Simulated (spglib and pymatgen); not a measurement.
```cif
data_Ca4Li8
_chemical_formula_sum 'Li8 Ca4'
_space_group_name_H-M_alt 'P63/mmc'
_space_group_IT_number 194
_space_group_name_Hall '-P 6c 2c'
_cell_length_a 6.19327
_cell_length_b 6.19327
_cell_length_c 10.18372
_cell_angle_alpha 90.000
_cell_angle_beta 90.000
_cell_angle_gamma 120.000
loop_
_atom_site_label
_atom_site_type_symbol
_atom_site_symmetry_multiplicity
_atom_site_Wyckoff_symbol
_atom_site_fract_x
_atom_site_fract_y
_atom_site_fract_z
_atom_site_occupancy
Li1 Li 6 h 0.16775 0.33549 0.25000 1
Li2 Li 2 a 0.00000 0.00000 0.00000 1
Ca1 Ca 4 f 0.66667 0.33333 0.06219 1
```

**Question.** Which lines does a powder of this crystal give with Co Kα radiation (λ = 1.79026 Å)?

**Answer.** Simulated powder pattern, Co Kα, λ = 1.79026 Å (kinematic, ideal powder, no thermal factors, no anomalous dispersion; the 30 strongest lines at most, above 1 %, up to 2θ = 90°):

| 2θ (°) | d (Å) | I/Imax (%) | hkl |
|---|---|---|---|
| 19.21 | 5.364 | 60 | (1 0 -1 0) |
| 20.25 | 5.092 | 36 | (0002) |
| 21.74 | 4.746 | 40 | (1 0 -1 1) |
| 28.06 | 3.693 | 29 | (1 0 -1 2) |
| 33.60 | 3.097 | 86 | (1 1 -2 0) |
| 36.37 | 2.868 | 100 | (1 0 -1 3) |
| 39.00 | 2.682 | 16 | (2 0 -2 0) |
| 39.55 | 2.646 | 75 | (1 1 -2 2) |
| 40.38 | 2.593 | 24 | (2 0 -2 1) |
| 44.33 | 2.373 | 3.2 | (2 0 -2 2) |
| 50.35 | 2.104 | 21 | (2 0 -2 3) |
| 52.41 | 2.027 | 7.5 | (2 1 -3 0) |
| 53.52 | 1.988 | 6.6 | (2 1 -3 1) |
| 56.08 | 1.904 | 21 | (1 0 -1 5) |
| 56.75 | 1.883 | 7.6 | (2 1 -3 2) |
| 60.09 | 1.788 | 15 | (3 0 -3 0) |
| 61.90 | 1.740 | 39 | (2 1 -3 3) |
| 63.66 | 1.697 | 2.8 | (0006) |
| 64.10 | 1.687 | 17 | (3 0 -3 2) |
| 66.99 | 1.622 | 19 | (2 0 -2 5) |
| 67.17 | 1.618 | 3.0 | (1 0 -1 6) |
| 70.64 | 1.548 | 14 | (2 2 -4 0) |
| 73.94 | 1.488 | 4.9 | (1 1 -2 6) |
| 74.35 | 1.481 | 5.0 | (2 2 -4 2) |
| 77.07 | 1.437 | 15 | (2 1 -3 5) |
| 77.24 | 1.434 | 3.5 | (2 0 -2 6) |
| 77.64 | 1.428 | 2.7 | (3 1 -4 2) |
| 82.14 | 1.362 | 17 | (3 1 -4 3) |
| 84.65 | 1.329 | 2.6 | (4 0 -4 1) |
| 86.92 | 1.301 | 2.8 | (2 1 -3 6) |

Structure: Materials Project mp-570466, relaxed with DFT. Analysis: spglib and pymatgen, 0.01 Å.
